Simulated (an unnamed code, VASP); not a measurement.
# Te2Mo: VASP beside the unnamed code, part 2 of 2

Wanted: the spread between two codes on one cell, functional and k mesh.

VASP 6.6.1 and the unnamed code.

So far: The starting structure; the unnamed code: relaxation of cell and atoms, PBEsol; VASP: relaxation of cell and atoms, PBEsol.

## 3. VASP: relaxation of cell and atoms, PBEsol (continued)

Level of this step: PBEsol, no spin polarisation; plane waves and PAW (Te, Mo_sv) (VASP).

Numbers of over 12 decimals in the logs are rounded to 6 here.

OUTCAR, selected parts (step 3):

```text
ion  position               nearest neighbor table
   1  0.667  0.333  0.379-   6 2.71   6 2.71   6 2.71   3 3.61
   2  0.333  0.667  0.879-   5 2.71   5 2.71   5 2.71   4 3.61
   3  0.667  0.333  0.121-   6 2.71   6 2.71   6 2.71   1 3.61
   4  0.333  0.667  0.621-   5 2.71   5 2.71   5 2.71   2 3.61
   5  0.667  0.333  0.750-   2 2.71   4 2.71   2 2.71   4 2.71   2 2.71   4 2.71
   6  0.333  0.667  0.250-   1 2.71   3 2.71   1 2.71   3 2.71   1 2.71   3 2.71

  LATTYP: Found a hexagonal cell.
 ALAT       =     3.4941984153
 C/A-ratio  =     4.0066876701

 Subroutine GETGRP returns: Found 24 space group operations
 (whereof 12 operations were pure point group operations)

The static configuration has the point symmetry D_3d.
 The point group associated with its full space group is D_6h.

 Found     28 irreducible k-points:

   k-points           NKPTS =     28   k-points in BZ     NKDIM =     28   number of bands    NBANDS=     32

   dimension x,y,z NGX =    28 NGY =   28 NGZ =  108
   dimension x,y,z NGXF=    56 NGYF=   56 NGZF=  216

   ENCUT  =  520.0 eV  38.22 Ry    6.18 a.u.   6.50  6.50 26.03*2*pi/ulx,y,z

   NELECT =      52.0000    total number of electrons

 k-points in reciprocal lattice and weights: Automatic mesh
   0.00000000  0.00000000  0.00000000       0.005
   0.10000000  0.00000000  0.00000000       0.030
   0.20000000  0.00000000  0.00000000       0.030
   0.30000000  0.00000000  0.00000000       0.030
   0.40000000  0.00000000  0.00000000       0.030
   0.50000000  0.00000000  0.00000000       0.015
   0.10000000  0.10000000  0.00000000       0.030
   0.20000000  0.10000000  0.00000000       0.060
   0.30000000  0.10000000  0.00000000       0.060
[...]
0.40000000  0.20000000  0.50000000       0.030
   0.30000000  0.30000000  0.50000000       0.030

 average (electrostatic) potential at core
       1 -85.8837       2 -85.8837       3 -85.8837       4 -85.8837       5 -73.1224
       6 -73.1224

 E-fermi :   8.4322

 k-point     1 :       0.0000    0.0000    0.0000
  band No.  band energies     occupation
    ...
     22       7.1383      2.00000
     23       7.1717      2.00000
     24       7.1717      2.00000
     25       7.7777      2.00000
     26       8.1238      2.00000
     27      11.1569      0.00000
     28      11.1569      0.00000
     29      11.2881      0.00000
     30      11.2881      0.00000
     31      11.3894      0.00000
    ...

 k-point     2 :       0.1000    0.0000    0.0000
  band No.  band energies     occupation
    ...
     22       6.9900      2.00000
     23       7.0660      2.00000
     24       7.1225      2.00000
     25       7.9859      2.00000
     26       8.0369      2.00000
     27      10.6635      0.00000
     28      10.7448      0.00000
     29      10.7461      0.00000
     30      10.8565      0.00000
     31      11.0516      0.00000
    ...

 k-point     3 :       0.2000    0.0000    0.0000
  band No.  band energies     occupation
    ...
     22       6.7754      2.00000
     23       6.8263      2.00000
     24       7.0942      2.00000
     25       7.5051      2.00000
     26       7.6720      2.00000
     27       9.6572      0.00000
     28      10.0811      0.00000
     29      10.1448      0.00000
     30      10.3968      0.00000
     31      10.6397      0.00000
    ...

  Total        0.0019594      0.0019594     -0.0035728      0.0000000      0.0000000     -0.0000000
  in kB        0.0212066      0.0212066     -0.0386688      0.0000000      0.0000000     -0.0000000
  external PRESSURE =       0.0012482 kB  Pullay stress =       0.0000000 kB

  energy-cutoff  :      520.00
  volume of cell :      148.03
      direct lattice vectors                 reciprocal lattice vectors
     3.494198415  0.000000000  0.000000000     0.286188671  0.165231106  0.000000000
    -1.747099208  3.026064594  0.000000000     0.000000000  0.330462212  0.000000000
     0.000000000  0.000000000 14.000161708     0.000000000  0.000000000  0.071427746

 POSITION                                       TOTAL-FORCE (eV/Angst)
 -----------------------------------------------------------------------------------
      1.74710      1.00869      5.30743        -0.000000      0.000000     -0.001972
     -0.00000      2.01738     12.30751        -0.000000      0.000000     -0.001972
      1.74710      1.00869      1.69265        -0.000000     -0.000000      0.001972
     -0.00000      2.01738      8.69273        -0.000000      0.000000      0.001972
      1.74710      1.00869     10.50012        -0.000000     -0.000000     -0.000000
     -0.00000      2.01738      3.50004         0.000000      0.000000     -0.000000
 -----------------------------------------------------------------------------------
    total drift:                                0.000000     -0.000000      0.000000

  FREE ENERGIE OF THE ION-ELECTRON SYSTEM (eV)
  ---------------------------------------------------
  free  energy   TOTEN  =       -39.3955718062 eV

  energy  without entropy=      -39.3955718062  energy(sigma->0) =      -39.39557181

 reached required accuracy - stopping structural energy minimisation

 total charge
# of ion       s       p       d       tot
------------------------------------------
    1        1.386   1.974   0.066   3.426
    2        1.386   1.974   0.066   3.426
    3        1.386   1.974   0.066   3.426
    4        1.386   1.974   0.066   3.426
    5        2.259   6.149   4.006  12.414
    6        2.259   6.149   4.006  12.414
--------------------------------------------------
tot         10.063  20.192   8.277  38.532

[... 3 further parts left out ...]
```

This run has no spin polarisation, although Mo can carry a moment.

## 4. Side by side

Known differences besides the PAW data sets themselves: both relaxations stop at a tolerance, which leaves soft axes loose, and VASP keeps its plane-wave basis; the data sets hold 92 valence electrons in the unnamed code (default PAW (the set named soft_2) files) and 52 in VASP; the cutoff is 420 eV in the unnamed code and 520 eV in VASP; the unnamed code makes its cores anew for this functional, VASP keeps those of its PBE data sets; the unnamed code adds a Pulay correction to the stress that steers its cell, VASP none. Total energies have different zeros and are not compared.

Compared:

| quantity | unnamed code | VASP | difference |
| --- | --- | --- | --- |
| volume (Å³) | 148.09 | 148.03 | +0.04 % |
| edge a after relaxation, in the typed setting (Å) | 3.494 | 3.494 | -0.01 % |
| edge c after relaxation, in the typed setting (Å) | 14.008 | 14.000 | +0.05 % |

The walks stopped with 0.01 GPa left in the unnamed code and 0.00 GPa in VASP; each walk ends within a tolerance, so the volume difference is uncertain by about these residues over the bulk modulus, most in soft cells.

## 5. Outcome

```yaml
difference_in_edge_c_after_relaxation_in_the_typed_setting_relaxation_of_cell_and_atoms_pbesol: 0.055 %
```

What this shows: The difference in edge c after relaxation, in the typed setting is 0.055 % (relaxation of cell and atoms, PBEsol), within the 1.2 % picked in this series as the mark of a large difference, as far as the stopping tolerances let one tell. How closely two codes agree says nothing of how well the functional describes the real material.

[Lines on the potential files, build, host, timing and source positions are cut from VASP's logs without a mark.]

[Logs are printed without paths, hosts, clocks, repeated set-up lines and the standing remarks that a program may print on its own settings, such as how far it seeks lower states.]

[Hosts, paths, dates, database ids (printed as entryN), source tags and the programs' standing remarks are cut or masked in the printed files.]
